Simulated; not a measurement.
## Relaxation of the atoms of Ca3P2O8 (P1, 13 atoms in the cell) at several settings

```
CELL_PARAMETERS angstrom
      2.62435     1.51517     6.22450
     -2.62435     1.51517     6.22450
      0.00000    -3.03034     6.22450
ATOMIC_POSITIONS crystal
  Ca 0.00999 0.00429 0.98876
  Ca 0.20194 0.21596 0.19876
  Ca 0.80003 0.78368 0.80403
  P  0.39862 0.40772 0.40164
  P  0.59583 0.59358 0.60108
  O  0.32595 0.32483 0.32234
  O  0.67576 0.68673 0.67254
  O  0.27101 0.74021 0.28486
  O  0.27050 0.26812 0.75527
  O  0.73688 0.28224 0.27613
  O  0.72582 0.24153 0.73841
  O  0.25313 0.73638 0.71311
  O  0.73455 0.71472 0.24308
```

Base: LDA (PW92), default PAW files made with PBE. Its settings: basis.ecutwfc = 420 eV; kpoints.mp_grid.grid = 7 7 7; hamiltonian.xc = lda; hamiltonian.pseudopotentials = {kind: paw} (the program's default PAW files); scf.occupations.method = cold; scf.occupations.width = 0.136 eV. Starting volume 11.42 Å³ per atom.

Each line gives the change from the base single point and the result:

- atoms moved at random; relax: default → atoms; relax.f_tol: default → 0.005 eV/Å: pressure -5.72 GPa; relaxation steps 8; free energy against the base single point -33.5 meV/atom.
- atoms moved at random; relax: default → atoms; relax.f_tol: default → 0.03 eV/Å: pressure -5.72 GPa; largest force (vector length) 0.008 eV/Å; relaxation steps 7; free energy against the base single point -33.5 meV/atom.
- atoms moved at random; scf.convergence.dr2_threshold: default (1e-07 eV) → 0.001 eV; relax: default → atoms; relax.f_tol: default → 0.03 eV/Å: pressure -5.72 GPa; largest force (vector length) 0.020 eV/Å; relaxation steps 7; free energy against the base single point -33.5 meV/atom.

The starting cell comes from a database of published, mostly measured structures (it also holds non-ambient and calculated ones), without a prior relaxation at this level. Its atoms were displaced at random from the sites of space group no. 166. In the base run, forces exceed 1 eV/Å. The program's pressure includes its estimate of the finite-basis (Pulay) stress.

Keys are those of the program.
